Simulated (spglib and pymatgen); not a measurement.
B in Pnnm

```cif
data_B28
_chemical_formula_sum 'B28'
_space_group_name_H-M_alt 'Pnnm'
_space_group_IT_number 58
_space_group_name_Hall '-P 2 2n'
_cell_length_a 5.03164
_cell_length_b 5.59965
_cell_length_c 6.93885
_cell_angle_alpha 90.000
_cell_angle_beta 90.000
_cell_angle_gamma 90.000
loop_
_atom_site_label
_atom_site_type_symbol
_atom_site_symmetry_multiplicity
_atom_site_Wyckoff_symbol
_atom_site_fract_x
_atom_site_fract_y
_atom_site_fract_z
_atom_site_occupancy
B1 B 8 h 0.34687 0.09290 0.29188 1
B2 B 4 g 0.14799 0.77096 0.00000 1
B3 B 4 g 0.16420 0.00771 0.50000 1
B4 B 8 h 0.16067 0.28075 0.12533 1
B5 B 4 g 0.33007 0.01953 0.00000 1
```

Problem. Decompose the zone-centre vibrations into irreducible representations and say which are IR or Raman active.

Solution. Point group mmm, 28 atoms in the primitive cell, 84 modes. Γ = 12Ag + 12B1g + 9B2g + 9B3g + 9Au + 9B1u + 12B2u + 12B3u. Acoustic: B1u + B2u + B3u. IR active: 8B1u + 11B2u + 11B3u. Raman active: 12Ag + 12B1g + 9B2g + 9B3g. Silent: 9Au. (Labels as in phonopy's character tables, standard setting.)

The structure is the DFT-relaxed one (GGA, GGA+U or r2SCAN) of Materials Project entry mp-1193675. Analysis: spglib and pymatgen, 0.01 Å.
